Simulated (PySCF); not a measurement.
Gas-phase reaction: 2 CuBr + 2 HCl ⇌ 2 CuCl + Br₂ + 2 H

Computed with PySCF (xtb for GFN2) and rigid-rotor harmonic-oscillator thermochemistry at 1 bar. † marks an energy on the PBE0/def2-TZVP geometry and frequencies; other levels use their own. CCSD(T) freezes the core. Open shells (unrestricted): H (multiplicity 2); the rest are closed-shell singlets. GFN2 has no spin-polarisation term. Br, Cu: all electrons, no relativistic terms. CCSD(T) isn't extrapolated to the basis-set limit; its ΔH°(298 K) is 608.0 kJ in def2-SVP and 599.3 kJ in def2-TZVPP. The harmonic model lacks anharmonicity and excited electronic states, which grow with temperature; levels with a mode under 35 cm⁻¹ are left out. Warning, large T1 diagnostic: CuBr, CuCl (CCSD(T)/def2-TZVPP†).

ΔH° and ΔS° at 298 K: BLYP/def2-TZVP† 568 kJ, 78 J/K; CCSD(T)/def2-TZVPP† 599 kJ, 78 J/K; GFN2-xTB 659 kJ, 82 J/K.

Q: With the heat capacities included, give log10 K (1 bar) at 500, 600, 1000, 1800, 2000 K from BLYP/def2-TZVP†, CCSD(T)/def2-TZVPP†, GFN2-xTB.

A: 
| T (K) | BLYP/def2-TZVP† | CCSD(T)/def2-TZVPP† | GFN2-xTB |
|---|---|---|---|
| 500 | -55.1 | -58.4 | -64.5 |
| 600 | -45.1 | -47.9 | -52.9 |
| 1000 | -25.1 | -26.7 | -29.7 |
| 1800 | -11.5 | -12.4 | -14.0 |
| 2000 | -9.8 | -10.6 | -12.0 |
